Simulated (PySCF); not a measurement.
Gas-phase reaction: Si2H6 ⇌ 2 SiH2 + H2

Computed with PySCF and rigid-rotor harmonic-oscillator thermochemistry at 1 bar. † marks an energy on the PBE0/def2-TZVP geometry and frequencies; other levels use their own. MP2 freezes the core. 6-31G* has spherical d functions here. All species are closed-shell singlets. B3LYP is the form with VWN-RPA correlation. MP2 isn't extrapolated to the basis-set limit.

PBE0/def2-QZVP† gives ΔH°(298 K) = 492 kJ.

What do PBE/def2-SVP, MP2/def2-SVP†, B3LYP/6-31G* give?

PBE/def2-SVP: 484 kJ; MP2/def2-SVP†: 476 kJ; B3LYP/6-31G*: 447 kJ. For scale, ΔH°(298 K) is 492 kJ at this level, 455 kJ at ωB97M-V/def2-TZVP†, and runs from 421 to 535 kJ over the 19 levels computed.
